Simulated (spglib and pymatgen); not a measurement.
```cif
data_B24Co84W8
_chemical_formula_sum 'Co84 B24 W8'
_space_group_name_H-M_alt 'Fm-3m'
_space_group_IT_number 225
_space_group_name_Hall '-F 4 2 3'
_cell_length_a 10.40405
_cell_length_b 10.40405
_cell_length_c 10.40405
_cell_angle_alpha 90.000
_cell_angle_beta 90.000
_cell_angle_gamma 90.000
loop_
_atom_site_label
_atom_site_type_symbol
_atom_site_symmetry_multiplicity
_atom_site_Wyckoff_symbol
_atom_site_fract_x
_atom_site_fract_y
_atom_site_fract_z
_atom_site_occupancy
Co1 Co 48 h 0.00000 0.17126 0.17126 1
Co2 Co 32 f 0.38231 0.38231 0.38231 1
Co3 Co 4 a 0.00000 0.00000 0.00000 1
B1 B 24 e 0.00000 0.00000 0.27509 1
W1 W 8 c 0.25000 0.25000 0.25000 1
```

Question: Decompose the zone-centre vibrations into irreducible representations and say which are IR or Raman active.

Answer: Point group m-3m, 29 atoms in the primitive cell, 87 modes. Γ = 3A1g + A2g + 4Eg + 4T1g + 6T2g + 2A2u + 2Eu + 9T1u + 4T2u. Acoustic: T1u. IR active: 8T1u. Raman active: 3A1g + 4Eg + 6T2g. Silent: A2g + 4T1g + 2A2u + 2Eu + 4T2u. (Labels as in phonopy's character tables, standard setting.)

Question: Which tensor components does the point group allow?

Answer: 
```
Item                                                                                    Value
------------------------  -------------------------------------------------------------------
Point group                                                                              m-3m
Centre of inversion                                                                       yes
Chiral (Sohncke) group                                                                     no
Spontaneous polarisation                                                            forbidden
Dielectric tensor                                       1 independent; non-zero ε11, ε22, ε33
Piezoelectric tensor                                                                 all zero
Elastic tensor            3 independent; non-zero C11, C12, C13, C22, C23, C33, C44, C55, C66
```

(Cartesian frame: a along x, b in the xy plane; Voigt indices.)

The structure is the DFT-relaxed one (GGA, GGA+U or r2SCAN) of Materials Project entry mp-672221. (spglib and pymatgen; tolerance 0.01 Å.)
